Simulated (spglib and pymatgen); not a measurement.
Space group P6/mmm (No. 191); a = b = 5.7087 Å, c = 3.3938 Å, α = β = 90.00°, γ = 120.00°

```
atom  site  symmetry       x       y       z
----  ----  --------  ------  ------  ------
Tl      1a     6/mmm  0.0000  0.0000  0.0000
Bi      2d      -6m2  0.3333  0.6667  0.5000
```

**Question.** Compute the powder pattern for Fe Kα radiation (λ = 1.93735 Å).

**Answer.** Simulated powder pattern, Fe Kα, λ = 1.93735 Å (kinematic, ideal powder, no thermal factors, no anomalous dispersion; the 30 strongest lines at most, above 1 %, up to 2θ = 90°):

| 2θ (°) | d (Å) | I/Imax (%) | hkl |
|---|---|---|---|
| 33.17 | 3.394 | 6.2 | (0001) |
| 39.68 | 2.854 | 100 | (1 1 -2 0) |
| 40.51 | 2.798 | 84 | (1 0 -1 1) |
| 52.65 | 2.184 | 11 | (1 1 -2 1) |
| 58.00 | 1.998 | 31 | (2 0 -2 1) |
| 69.62 | 1.697 | 7.2 | (0002) |
| 72.00 | 1.648 | 20 | (3 0 -3 0) |
| 72.57 | 1.637 | 34 | (2 1 -3 1) |
| 81.60 | 1.482 | 3.5 | (3 0 -3 1) |
| 83.23 | 1.459 | 28 | (1 1 -2 2) |
| 85.49 | 1.427 | 13 | (2 2 -4 0) |

The structure is the DFT-relaxed one (GGA, GGA+U or r2SCAN) of Materials Project entry mp-30469. Worked out with spglib and pymatgen to 0.01 Å.
